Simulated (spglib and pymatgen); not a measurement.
Space group P4/mbm (No. 127); a = 7.6017 Å, b = 7.6017 Å, c = 3.9053 Å, α = 90.00°, β = 90.00°, γ = 90.00°

```csv
atom,site,symmetry,x,y,z
La,4h,m.2m,0.3281,0.1719,0.5000
Mg,2a,4/m..,0.0000,0.0000,0.0000
Ni,4g,m.2m,0.1201,0.3799,0.0000
```

Task: Do the factor-group analysis of the Γ-point phonons.

Result: Point group 4/mmm, 10 atoms in the primitive cell, 30 modes. Γ = 2A1g + 2A2g + 2B1g + 2B2g + 2Eg + A1u + 3A2u + 2B1u + 6Eu. Acoustic: A2u + Eu. IR active: 2A2u + 5Eu. Raman active: 2A1g + 2B1g + 2B2g + 2Eg. Silent: 2A2g + A1u + 2B1u. (Labels as in phonopy's character tables, standard setting.)

Coordinates from mp-4952 of the Materials Project (computed, not measured). By spglib and pymatgen, symprec 0.01 Å.
